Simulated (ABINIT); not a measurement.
**Converging the plane-wave cutoff: CsBr (P4mm, 2 atoms in the cell)**

```
CsBr
1.0
    4.26855     0.00000     0.00000
    0.00000     4.26855     0.00000
    0.00000     0.00000     4.26855
Cs Br
1 1
Cartesian
  0.00000   0.00000   0.05000
  2.13428   2.13428   2.13428
```

Method: PBE, norm-conserving pseudopotentials (PseudoDojo nc-sr-05 PBE standard) (plane waves; ABINIT 10.0.3).

Base settings: pseudos = [Cs.upf, Br.upf]; ecut = 25 Ha; ixc = 11; occopt = 3; tsmear = 0.02 eV; ngkpt = 2 2 2; nshiftk = 1; shiftk = 0 0 0; potentials = PseudoDojo nc-sr-05 PBE standard; nband = 13.

The second cell is the first with its lattice scaled by 0.98.

The mesh stays at the base's, so the ladder's end is converged at best in this setting alone.

Only quantities that move along the ladder and can be compared are tabulated; the gap is left out on so coarse a mesh.

The count of work is k-points × plane waves × bands × iterations; it is no time. 

The starting cell has typed, rounded lattice constants, without a prior relaxation at this level. Its lattice was rescaled by up to half a per cent. One atom was moved a little off its site on purpose. The mesh is very coarse (it stands for a supercell whose shortest vector is 9 Å): a converged loop gives no converged values here.

| ecut | free energy less the last step's (meV/atom) | energy of the compressed cell less the first (meV/atom) | pressure (GPa) | count of work / last |
|---|---|---|---|---|
| 8.8 Ha | 1355.21 | 36.08 | -13.60 | 0.046 |
| 10 Ha | 755.47 | 19.39 | -8.37 | 0.061 |
| 11 Ha | 465.22 | 12.57 | -5.22 | 0.067 |
| 12 Ha | 251.16 | 57.97 | -2.44 | 0.077 |
| 14 Ha | 82.99 | 39.68 | 0.25 | 0.099 |
| 15 Ha | 44.76 | 38.83 | 1.04 | 0.11 |
| 18 Ha | 6.55 | 41.95 | 1.98 | 0.13 |
| 20 Ha | 2.37 | 41.05 | 2.10 | 0.16 |
| 22 Ha | 1.03 | 41.04 | 2.14 | 0.19 |
| 25 Ha | 0.46 | 41.04 | 2.15 | 0.23 |
| 28 Ha | 0.31 | 41.02 | 2.16 | 0.30 |
| 30 Ha | 0.27 | 41.01 | 2.16 | 0.33 |
| 34 Ha | 0.18 | 41.00 | 2.16 | 0.43 |
| 38 Ha | 0.12 | 41.01 | 2.16 | 0.51 |
| 44 Ha | 0.09 | 41.01 | 2.16 | 0.63 |
| 50 Ha | 0.05 | 41.00 | 2.16 | 0.77 |
| 60 Ha | 0.00 | 41.00 | 2.16 | 1.0 |

Coarsest ecut that holds the energy of the compressed cell less the first within 0.5 meV/atom of the last step, with all finer ones: 20 Ha, at 0.16 of the last step's count of work; the step before is off by 0.95 meV/atom.

Coarsest ecut that holds the pressure within 0.5 GPa of the last step, with all finer ones: 18 Ha, at 0.13 of the last step's count of work; the step before is off by 1.1 GPa.

Coarsest ecut that holds the free energy within 5 meV/atom of the last step, with all finer ones: 20 Ha, at 0.16 of the last step's count of work; the step before is off by 6.5 meV/atom.

The energy difference between the two cells stays within 1 meV/atom of the last step's from 18 Ha on, the total only from 25 Ha on: much of the error is common to both cells and cancels.

At the lowest cutoff the pressure lies 15.8 GPa under the last step's, the usual sign of Pulay stress in an incomplete plane-wave basis.
